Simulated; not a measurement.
A self-consistent single point of Hf (P-3m1, 2 atoms in the cell) with the unnamed code.

Method: PBE, norm-conserving files (source: dft) (plane waves; the unnamed code).

```
CELL_PARAMETERS angstrom
      1.60298    -2.77643     0.00000
      1.60298     2.77643     0.00000
      0.00000     0.00000     5.07525
ATOMIC_POSITIONS crystal
  Hf 0.33333 0.66667 0.25985
  Hf 0.66667 0.33333 0.75000
```

Reference input (self-consistent single point, DFT, PBE, plane waves, default PAW files): basis.ecutwfc = 420 eV; kpoints.mp_grid.grid = 12 12 7; hamiltonian.xc = pbe; hamiltonian.pseudopotentials = {kind: paw} (the program's default PAW files); scf.occupations.method = fermi_dirac; scf.occupations.width = 0.1 eV. This run's input differs from it in these lines:

Input for the unnamed code:
```diff
@@ -10,3 +10,3 @@
 basis:
-  ecutwfc: 420.0
+  ecutwfc: 1715.0
 kpoints:
@@ -15,3 +15,3 @@
   xc: pbe
-  pseudopotentials: { kind: paw }
+  pseudopotentials: { kind: nc, source: dft }
 scf:
```

Output (repeated stretches shortened):

```
SCF iter   1: F=—  HF=-14479.985481 eV  |F-HF|=—  |Δ(HF+E_count)|=         —  Δρ=3.57e-2  dr2=7.33e-1  ethr=3.10e-3  ⟨swp⟩=5.8  Hψ=12373  notcnv=0
all-band conjugate gradients solve this SCF's bands
preconditioner: auto → Kerker (q_TF=auto, 2.793 Å⁻¹)
SCF iter   2: F=—  HF=-14479.847129 eV  |F-HF|=—  |Δ(HF+E_count)|=   1.38e-1  Δρ=2.31e-2  dr2=3.08e-1  ethr=1.41e-3  ⟨swp⟩=3.0  Hψ=5487  notcnv=0
   [... lines left out ...]
SCF iter   5: F=—  HF=-14479.757988 eV  |F-HF|=—  |Δ(HF+E_count)|=   4.51e-4  Δρ=6.96e-4  dr2=6.75e-5  ethr=4.42e-6  ⟨swp⟩=2.4  Hψ=6298  notcnv=0
SCF iter   6: F=—  HF=-14479.757917 eV  |F-HF|=—  |Δ(HF+E_count)|=   7.14e-5  Δρ=1.89e-4  dr2=1.03e-5  ethr=1.30e-7  ⟨swp⟩=2.4  Hψ=6431  notcnv=0
SCF iter   7: F=—  HF=-14479.757913 eV  |F-HF|=—  |Δ(HF+E_count)|=   3.50e-6  Δρ=3.25e-5  dr2=3.35e-7  ethr=1.98e-8  ⟨swp⟩=2.0  Hψ=6582  notcnv=0
SCF iter   8: F=-14479.757913 eV  HF=-14479.757913 eV  |F-HF|=8.88e-10  |Δ(HF+E_count)|=   1.10e-8  Δρ=4.67e-6  dr2=8.13e-9  ethr=1.92e-10  ⟨swp⟩=7.0  Hψ=17844  notcnv=0
SCF 1 converged in 8 iterations: F = -14479.757913 eV  dr2 = 8.13e-9
Free energy (F): -14479.757913 eV
Internal energy: -14479.702174 eV  (E = F + TS)
E sigma→0 (E₀):  -14479.730044 eV
Entropy (-TS):   -0.055739 eV (-27.870 meV/atom)
Fermi energy:    20.653876 eV
--- Forces (eV/Å), atoms counted from 1 ---
  atom   1  Hf    -0.00000000     0.00000000    -0.17519658
  atom   2  Hf    -0.00000000    -0.00000000     0.17519658
--- Stress (GPa, compression-positive) ---
       -0.044283       0.000000      -0.000000
       -0.000000      -0.044283       0.000000
       -0.000000       0.000000       0.148191
  P = ⅓ Tr σ = 0.0199 GPa (0.199 kbar)
  The stress holds the Pulay correction. Without it, at fixed plane waves, as pw.x and ABINIT print it: P = -0.0026 GPa
```

The run converged in 8 iterations. Against the reference run the pressure hardly changes (-0.08 to 0.02 GPa) and the largest force moves little (0.174 to 0.175 eV/Å).

The starting cell has typed, rounded lattice constants, without a prior relaxation at this level. Its lattice was rescaled by up to half a per cent. One atom was moved a little off its site on purpose. The unnamed code's pressure includes its estimate of the finite-basis (Pulay) stress.

Cost on one core of a shared machine: roughly 30 s.
